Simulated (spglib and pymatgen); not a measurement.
Li$_{3}$Fe$_{2}$CoO$_{6}$ in C2/m

Space group C2/m (No. 12); a = 12.906 Å, b = 2.934 Å, c = 5.917 Å, α = γ = 90.00°, β = 104.29°

```tsv
atom	site	symmetry	x	y	z
Li	4i	m	0.1604	0.5000	0.3331
Li	2a	2/m	0.0000	0.0000	0.0000
Fe	4i	m	0.3345	0.0000	0.1703
Co	2c	2/m	0.5000	0.5000	0.5000
O	4i	m	0.4967	0.0000	0.2766
O	4i	m	0.1569	0.0000	0.5886
O	4i	m	0.1694	0.0000	0.0712
```

Question: Decompose the zone-centre vibrations into irreducible representations and say which are IR or Raman active.

Answer: Point group 2/m, 12 atoms in the primitive cell, 36 modes. Γ = 10Ag + 5Bg + 7Au + 14Bu. Acoustic: Au + 2Bu. IR active: 6Au + 12Bu. Raman active: 10Ag + 5Bg. Silent: none. (Labels as in phonopy's character tables, standard setting.)

Question: State what symmetry allows for the dielectric, piezoelectric and elastic tensors.

Answer: 
```
Item                                                                                                         Value
------------------------  ----------------------------------------------------------------------------------------
Point group                                                                                                    2/m
Centre of inversion                                                                                            yes
Chiral (Sohncke) group                                                                                          no
Spontaneous polarisation                                                                                 forbidden
Dielectric tensor                                                       4 independent; non-zero ε11, ε22, ε33, ε13
Piezoelectric tensor                                                                                      all zero
Elastic tensor            13 independent; non-zero C11, C12, C13, C15, C22, C23, C25, C33, C35, C44, C46, C55, C66
```

(Cartesian frame: b along y, a along x; Voigt indices.)

Coordinates from mp-761592 of the Materials Project (computed, not measured). By spglib and pymatgen, symprec 0.01 Å.
